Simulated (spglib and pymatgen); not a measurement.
GdVB$_{4}$ structure problem

GdVB$_{4}$: orthorhombic, a = 6.0254 Å, b = 11.6686 Å, c = 3.4728 Å, α = 90.00°, β = 90.00°, γ = 90.00°.

Give the spacings of the planes (131) and (2 0 -1) and the angle between them.

d(131) = 2.380 Å, d(2 0 -1) = 2.276 Å, angle between normals 98.7°; both lie in the zone [-1 1 -2].

Compute d for (313) and (312) and their interplanar angle.

d(313) = 0.999 Å, d(312) = 1.305 Å, angle between normals 10.9°; both lie in the zone [-1 3 0].

Compute d for (321) and (221) and their interplanar angle.

d(321) = 1.666 Å, d(221) = 2.120 Å, angle between normals 11.3°; both lie in the zone [0 -1 2].

Structure: Materials Project mp-1191160, relaxed with DFT. Worked out with spglib and pymatgen to 0.01 Å.
